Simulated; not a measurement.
Input and output of a self-consistent single point for TiAl (P4mm, 2 atoms in the cell) (unnamed code).

Level of theory: PBE (plane waves, PAW; the unnamed code).

```
CELL_PARAMETERS angstrom
      2.84415     0.00000     0.00000
      0.00000     2.84415     0.00000
      0.00000     0.00000     4.09035
ATOMIC_POSITIONS crystal
  Ti 0.00000 0.00000 0.01222
  Al 0.50000 0.50000 0.50000
```

Reference input (self-consistent single point, DFT, PBE, plane waves, default PAW files): basis.ecutwfc = 420 eV; kpoints.mp_grid.grid = 12 12 8; hamiltonian.xc = pbe; hamiltonian.pseudopotentials = {kind: paw} (the program's default PAW files); scf.occupations.method = gaussian; scf.occupations.width = 0.1 eV. This run's input differs from it in these lines:

Input for the unnamed code:
```diff
@@ -12,3 +12,4 @@
   mp_grid:
-    grid: [12, 12, 8]
+    grid: [28, 28, 19]
+    shift: [0.5, 0.5, 0.5]
 hamiltonian:
```

Output, abridged:

```
SCF iter   1: F=—  HF=-3037.973668 eV  |F-HF|=—  |Δ(HF+E_count)|=         —  Δρ=3.45e-3  dr2=2.96e-3  ethr=1.77e-3  ⟨swp⟩=5.0  Hψ=63697  notcnv=0
all-band conjugate gradients solve this SCF's bands
preconditioner: auto → none
SCF iter   2: F=—  HF=-3037.973430 eV  |F-HF|=—  |Δ(HF+E_count)|=   2.38e-4  Δρ=2.01e-3  dr2=1.33e-3  ethr=1.97e-5  ⟨swp⟩=1.0  Hψ=21036  notcnv=0
SCF iter   3: F=—  HF=-3037.973345 eV  |F-HF|=—  |Δ(HF+E_count)|=   8.49e-5  Δρ=1.62e-4  dr2=1.21e-5  ethr=8.87e-6  ⟨swp⟩=1.9  Hψ=14508  notcnv=0
SCF iter   4: F=—  HF=-3037.973409 eV  |F-HF|=—  |Δ(HF+E_count)|=   6.31e-5  Δρ=1.02e-4  dr2=9.69e-6  ethr=8.07e-8  ⟨swp⟩=2.1  Hψ=18953  notcnv=0
iter 5 did not close the SCF: its close was put off for the readings that it lacked (scf_convergence_deferred on its scf_iter line)
SCF iter   5: F=-3037.973406 eV  HF=-3037.973406 eV  |F-HF|=7.11e-8  |Δ(HF+E_count)|=   2.85e-6  Δρ=2.50e-5  dr2=5.90e-8  ethr=6.46e-8  ⟨swp⟩=2.0  Hψ=15414  notcnv=0
SCF iter   6: F=-3037.973406 eV  HF=-3037.973406 eV  |F-HF|=1.64e-11  |Δ(HF+E_count)|=   7.70e-8  Δρ=3.83e-6  dr2=2.96e-9  ethr=3.94e-10  ⟨swp⟩=2.4  Hψ=45357  notcnv=0
SCF 1 converged in 6 iterations: F = -3037.973406 eV  dr2 = 2.96e-9
Free energy (F): -3037.973406 eV
Internal energy: -3037.964070 eV  (E = F + TS)
E sigma→0 (E₀):  -3037.968738 eV
Entropy (-TS):   -0.009336 eV (-4.668 meV/atom)
Fermi energy:    10.728291 eV
--- Forces (eV/Å), atoms counted from 1 ---
  atom   1  Ti    -0.00000000     0.00000000    -0.26493132
  atom   2  Al    -0.00000000     0.00000000     0.26494631
--- Stress (GPa, compression-positive) ---
       -2.052242       0.000000      -0.000000
        0.000000      -2.052242       0.000000
       -0.000000       0.000000      -1.761395
  P = ⅓ Tr σ = -1.9553 GPa (-19.553 kbar)
  The stress holds the Pulay correction. Without it, at fixed plane waves, as pw.x and ABINIT print it: P = -1.9985 GPa
```

The run converged in 6 iterations. Against the reference run the free energy goes up by 1.2 meV/atom, the pressure moves little (-1.97 to -1.96 GPa) and the largest force moves little (0.273 to 0.265 eV/Å). The full log also holds: “iter 5 did not close the SCF: its close was put off for the readings that it lacked (scf_convergence_deferred on its scf_iter line)”.

The starting cell has typed, rounded lattice constants, without a prior relaxation at this level. Its lattice was rescaled by up to half a per cent. One atom was moved a little off its site on purpose. Spin polarisation is off. The unnamed code's pressure includes its estimate of the finite-basis (Pulay) stress.
